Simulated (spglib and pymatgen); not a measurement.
Space group P-62m (No. 189); a = 7.320 Å, b = 7.320 Å, c = 4.459 Å, α = 90.00°, β = 90.00°, γ = 120.00°

```json
[
 {"atom": "Er", "site": "3f", "symmetry": "m2m", "x": "0.0000", "y": "0.5702", "z": "0.0000"},
 {"atom": "Ag", "site": "3g", "symmetry": "m2m", "x": "0.7542", "y": "0.7542", "z": "0.5000"},
 {"atom": "Sn", "site": "1a", "symmetry": "-62m", "x": "0.0000", "y": "0.0000", "z": "0.0000"},
 {"atom": "Sn", "site": "2d", "symmetry": "-6..", "x": "0.3333", "y": "0.6667", "z": "0.5000"}
]
```

Q: Generate every atomic position in the conventional cell.

A: 9 atoms, in fractional coordinates:

```json
[
 {"atom": "Er", "x": "0.0000", "y": "0.5702", "z": "0.0000"},
 {"atom": "Er", "x": "0.4298", "y": "0.4298", "z": "0.0000"},
 {"atom": "Er", "x": "0.5702", "y": "0.0000", "z": "0.0000"},
 {"atom": "Ag", "x": "0.0000", "y": "0.2458", "z": "0.5000"},
 {"atom": "Ag", "x": "0.2458", "y": "0.0000", "z": "0.5000"},
 {"atom": "Ag", "x": "0.7542", "y": "0.7542", "z": "0.5000"},
 {"atom": "Sn", "x": "0.0000", "y": "0.0000", "z": "0.0000"},
 {"atom": "Sn", "x": "0.3333", "y": "0.6667", "z": "0.5000"},
 {"atom": "Sn", "x": "0.6667", "y": "0.3333", "z": "0.5000"}
]
```

Structure: Materials Project mp-13265, relaxed with DFT. (spglib and pymatgen; tolerance 0.01 Å.)
